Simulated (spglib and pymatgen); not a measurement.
Film: TmB2Ir3, P6/mmm (No. 191), a = b = 5.4134 Å, c = 3.1408 Å, α = β = 90.00°, γ = 120.00°.

Substrate: AlN, P6₃mc (No. 186), a = b = 3.1286 Å, c = 5.0170 Å, α = β = 90.00°, γ = 120.00°; face (001).

Question: Find a small coincidence cell for low-index faces of TmB2Ir3 on AlN (001), and its misfit.

Answer: Several could match; the one computed here: lattice matching after Zur and McGill, cells up to 250 Å², about 3 % in length and 1 % in angle, strain as put on the film; geometry alone, chemistry at the interface ignored.

| film face | film meshes | substrate meshes | area (Å²) | side 1 (Å) | side 2 (Å) | angle (°) | strain 1 (%) | strain 2 (%) |
|---|---|---|---|---|---|---|---|---|
| (001) | 1 | 3 | 25.4 | 5.42 | 5.42 | 60.0 | +0.1 | +0.1 |
| (100) | 1 | 2 | 17.0 | 3.13 | 5.42 | 90.0 | -0.4 | +0.1 |
| (110) | 4 | 14 | 118.7 | 3.13 | 37.93 | 90.0 | -0.4 | +1.1 |
| (101) | 3 | 11 | 93.2 | 5.42 | 17.42 | 81.1 | +0.1 | +1.6 |

AlN: Coordinates from mp-661 of the Materials Project (computed, not measured).

Coordinates from mp-1077393 of the Materials Project (computed, not measured). Analysis: spglib and pymatgen, 0.01 Å.
